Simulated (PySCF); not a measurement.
Gas-phase reaction: 2 InF + Cl2 = 2 InCl + 2 F

Method: PySCF energies plus ideal-gas RRHO corrections (1 bar). † marks an energy on the PBE0/def2-TZVP geometry and frequencies; other levels use their own. MP2 freezes the core. Open shells (unrestricted): F (multiplicity 2, electronic degeneracy 6); the rest are closed-shell singlets. Spin-orbit splitting is ignored; it lowers the true energy and changes the entropy of F. In: scalar-relativistic def2 core potential, no spin-orbit coupling. MP2 isn't extrapolated to the basis-set limit; its ΔH°(298 K) is 383.6 kJ in def2-SVP and 443.2 kJ in def2-TZVPP. The harmonic model lacks anharmonicity and excited electronic states, which grow with temperature; levels with a mode under 35 cm⁻¹ are left out.

| level | ΔE electronic, kJ | ΔH°(298 K), kJ | ΔS°(298 K), J/K | ΔG°(1400 K), kJ |
|---|---|---|---|---|
| MP2/def2-SVP† | 385 | 384 | 122 | 204 |
| MP2/def2-TZVPP† | 445 | 443 | 122 | 264 |
| PBE/def2-TZVP† | 484 | 482 | 122 | 303 |
| PBE0/def2-QZVP† | 418 | 417 | 122 | 237 |
| PBE0/def2-SVP† | 365 | 363 | 122 | 184 |
| PBE0/def2-TZVP | 410 | 408 | 122 | 228 |
| r2SCAN/def2-TZVP† | 424 | 422 | 122 | 243 |
ΔH° is lowest at PBE0/def2-SVP† and highest at PBE/def2-TZVP†. No reference value is set beside these.
